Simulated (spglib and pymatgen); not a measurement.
```yaml
crystal:
  lattice:
    - [3.58196, -5.56791, 0.00000]
    - [3.58196, 5.56791, 0.00000]
    - [-3.40979, 0.00000, 3.85579]
  atoms:
    - { symbol: Gd, position: [0.12888, 0.87112, 0.75000] }
    - { symbol: Gd, position: [0.87112, 0.12888, 0.25000] }
    - { symbol: Nb, position: [0.60640, 0.39360, 0.75000] }
    - { symbol: Nb, position: [0.39360, 0.60640, 0.25000] }
    - { symbol: O, position: [0.28671, 0.22317, 0.29783] }
    - { symbol: O, position: [0.71329, 0.77683, 0.70217] }
    - { symbol: O, position: [0.77683, 0.71329, 0.20217] }
    - { symbol: O, position: [0.22317, 0.28671, 0.79783] }
    - { symbol: O, position: [0.86878, 0.44816, 0.66153] }
    - { symbol: O, position: [0.13122, 0.55184, 0.33847] }
    - { symbol: O, position: [0.55184, 0.13122, 0.83847] }
    - { symbol: O, position: [0.44816, 0.86878, 0.16153] }
```

Q: Convert this structure to an XYZ file.

A: 
```xyz
12
Lattice="3.5820 -5.5679 0.0000 3.5820 5.5679 0.0000 -3.4098 0.0000 3.8558" Properties=species:S:1:pos:R:3 pbc="T T T"
Gd     1.0246     4.1327     2.8918
Gd     2.7295    -4.1327     0.9639
Nb     1.0246    -1.1849     2.8918
Nb     2.7295     1.1849     0.9639
O      0.8108    -0.3538     1.1484
O      2.9433     0.3538     2.7074
O      4.6482    -0.3538     0.7795
O     -0.8941     0.3538     3.0763
O      2.4616    -2.3420     2.5507
O      1.2926     2.3420     1.3051
O     -0.4123    -2.3420     3.2330
O      4.1664     2.3420     0.6228
```

Coordinates from mp-19721 of the Materials Project (computed, not measured). (spglib and pymatgen; tolerance 0.01 Å.)
